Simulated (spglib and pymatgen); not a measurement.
Space group Cmcm (No. 63); a = 4.220 Å, b = 10.414 Å, c = 3.787 Å, α = β = γ = 90.00°

```tsv
atom	site	symmetry	x	y	z
Er	4c	m2m	0.0000	0.1407	0.7500
Si	4c	m2m	0.0000	0.5770	0.2500
```

The cell is strained by +3 % along [111]; perpendicular directions and fractional coordinates are kept.

**Question.** Which space group has the crystal after this change?

**Answer.** Triclinic, point group -1 (order 2, from 8), Pearson symbol aP4. Geometry alone; nothing is said of energy. Sites in one of the equivalent settings:

Space group P-1 (No. 2); a = 3.7991 Å, b = 4.2360 Å, c = 5.6968 Å, α = 110.76°, β = 90.75°, γ = 90.39°

```csv
atom,site,symmetry,x,y,z
Er,2i,1,0.2500,0.1407,0.2815
Si,2i,1,0.7500,0.5770,0.1540
```

The structure is the DFT-relaxed one (GGA, GGA+U or r2SCAN) of Materials Project entry mp-378. Worked out with spglib and pymatgen to 0.01 Å.
